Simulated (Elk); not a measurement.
Elk run on BeBr2 (Fm-3m, 3 atoms in the cell): self-consistent single point.

Method: PBE, all-electron FP-LAPW, Elk's shipped species files, LAPW+lo basis in Elk.

```
BeBr2
1.0
    0.00000     2.74493     2.74493
    2.74493     0.00000     2.74493
    2.74493     2.74493     0.00000
Be Br
1 2
Direct
  0.00000   0.00000   0.00000
  0.25000   0.25000   0.25000
  0.75000   0.75000   0.75000
```

Reference input (self-consistent single point, DFT, PBE, all-electron FP-LAPW, Elk's shipped species files, LAPW+lo basis): xctype = 20; rgkmax = 8; stype = 0; swidth = 0.00499791 Ha; ngridk = 5 5 5; gmaxvr = 14 1/bohr; nxoapwlo = 1. This run's input differs from it in these lines:

```diff
@@ -10,3 +10,3 @@
 gmaxvr
-  14.0
+  8.0
```

Output, abridged:

```
│ Self-consistent loop started │
│ Loop number : 1 │
 total energy                :     -5241.58184365
│ Loop number : 2 │
 total energy                :     -5241.48327180
RMS change in Kohn-Sham potential (target) :    5.709191202     (  0.1000000000E-05)
Absolute change in total energy (target)   :   0.9857185531E-01 (  0.1000000000E-03)
│ Loop number : 3 │
 total energy                :     -5234.73634069
RMS change in Kohn-Sham potential (target) :    2.861474390     (  0.1000000000E-05)
Absolute change in total energy (target)   :    6.771574068     (  0.1000000000E-03)
│ Loop number : 4 │
   [... lines left out ...]
Absolute change in total energy (target)   :   0.7707129862E-03 (  0.1000000000E-03)
│ Loop number : 14 │
 total energy                :     -5228.09540233
RMS change in Kohn-Sham potential (target) :   0.1330034244E-05 (  0.1000000000E-05)
Absolute change in total energy (target)   :   0.2247364000E-03 (  0.1000000000E-03)
│ Loop number : 15 │
 total energy                :     -5228.09536789
RMS change in Kohn-Sham potential (target) :   0.1854433923E-06 (  0.1000000000E-05)
Absolute change in total energy (target)   :   0.9062043864E-04 (  0.1000000000E-03)
Convergence targets achieved

│ Loop number : 16 │

Energies :
 Fermi                       :     0.384900640726
 total energy                :     -5228.09536269

Density of states at Fermi energy :    21.92509639
 (states/Hartree/unit cell)

Estimated indirect band gap :   0.6613286169E-02
 from k-point      4 to k-point      9
Estimated direct band gap   :   0.5347226326E-01
 at k-point     10

Charges :
 core                        :    38.00000000
 valence                     :    36.00000000
 interstitial                :    3.633500595
 muffin-tins (core leakage)
  species :    1 (Be)
   atom    1                 :    2.718663858     (  0.1108364554E-02)
  species :    2 (Br)
   atom    1                 :    33.82391777     (  0.2401656579E-04)
   atom    2                 :    33.82391777     (  0.2401656579E-04)
 total in muffin-tins        :    70.36649940
 total calculated charge     :    73.97676338
 total charge                :    74.00000000
 error                       :   0.2323661965E-01

│ Self-consistent loop stopped │
```

The run converged in 16 iterations. The count includes the last loop, which Elk runs after its targets are met. Against the reference run the total energy falls by 1.4 meV/atom.

The starting cell was generated: these elements placed on a structure prototype, without a prior relaxation; it need not be a known phase or ordering of this composition. Its lattice was rescaled by a random factor within 2.5 % of one. Values depend on the basis (sphere radii, cutoffs, local orbitals), which need not be converged. The run gives no clean gap (levels at the Fermi energy touch, overlap or are partly filled at this smearing), which alone does not show that the compound is a metal. The log's line on a gap gives a spacing of levels on this mesh, which the program prints for metals too.
